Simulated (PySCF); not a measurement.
Gas-phase reaction: 2 BH₂ + CH₃C(CH₃)₂CH₃ + CH₂ ⇌ 2 B(CH₃)₃

Computed with PySCF and rigid-rotor harmonic-oscillator thermochemistry at 1 bar. S°(298 K) at PBE0/def2-TZVP differs from the NASA 1993 table for BH₂ (+14 J/mol/K); whether the harmonic model or the table's entry is off was not settled. † marks an energy on the PBE0/def2-TZVP geometry and frequencies. MP2 and CCSD(T) freeze the core. Open shells (unrestricted): BH₂ (multiplicity 2), CH₂ (multiplicity 3); the rest are closed-shell singlets. B3LYP is the form with VWN-RPA correlation. Methyl groups turn as free rotors in B(CH₃)₃. MP2 isn't extrapolated to the basis-set limit; its ΔH°(298 K) is -1059.4 kJ in def2-SVP and -1089.3 kJ in def2-TZVPP. CCSD(T) isn't extrapolated to the basis-set limit. The harmonic model lacks anharmonicity and excited electronic states, which grow with temperature; levels with a mode under 35 cm⁻¹ are left out. Internal rotation in CH₃C(CH₃)₂CH₃ is treated as a harmonic vibration of one conformer, which makes the entropy rough.

```
level               ΔE electronic, kJ  ΔH°(298 K), kJ  ΔS°(298 K), J/K  ΔG°(2500 K), kJ
------------------  -----------------  --------------  ---------------  ---------------
B3LYP/def2-TZVP†                -1128           -1092             -254             -411
BLYP/def2-TZVP†                 -1123           -1087             -254             -406
CCSD(T)/def2-SVP†               -1081           -1044             -254             -364
HF/def2-TZVP†                    -866            -830             -254             -150
MP2/def2-TZVPP†                 -1126           -1089             -254             -409
PBE0/def2-SVP†                  -1155           -1118             -254             -438
r2SCAN/def2-TZVP†               -1117           -1081             -254             -400
ωB97M-V/def2-TZVP†              -1164           -1127             -254             -447
```
ΔH° is lowest at ωB97M-V/def2-TZVP† and highest at HF/def2-TZVP†. No reference value is set beside these.
